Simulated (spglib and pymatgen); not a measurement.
Simulated powder pattern, Cu Kα1, λ = 1.54056 Å (kinematic, ideal powder, no thermal factors, no anomalous dispersion; the 14 strongest lines at most, above 1 %, up to 2θ = 90°):

```csv
2θ (°),I/Imax (%)
24.50,15
25.18,19
27.18,100
28.31,59
28.58,17
28.64,25
28.86,41
29.43,73
31.94,22
32.24,22
41.49,12
50.84,17
51.52,11
55.77,12
```

Problem. Which structure gives this pattern?
A. ZnGeAs2, P-4m2 (No. 115), a = b = 4.0455 Å, c = 5.7516 Å, α = β = γ = 90.00°
B. Cs5GeP3, Pnma (No. 62), a = 14.3689 Å, b = 6.0090 Å, c = 15.8138 Å, α = β = γ = 90.00°
C. Cs4GeO4, P2₁/c (No. 14), a = 11.6884 Å, b = 7.0872 Å, c = 11.3355 Å, α = γ = 90.00°, β = 111.96°
D. Cs5GeAs3, Pnma (No. 62), a = 14.7432 Å, b = 6.0646 Å, c = 16.1565 Å, α = β = γ = 90.00°

Solution. D, Cs5GeAs3, Pnma (No. 62), a = 14.7432 Å, b = 6.0646 Å, c = 16.1565 Å, α = β = γ = 90.00°

Other candidates: Cs4GeO4, DFT-relaxed, Materials Project mp-779716; Cs5GeP3, DFT-relaxed, Materials Project mp-1202319; ZnGeAs2, DFT-relaxed, Materials Project mp-1215440.

Structure: Materials Project mp-616141, relaxed with DFT. Worked out with spglib and pymatgen to 0.01 Å.
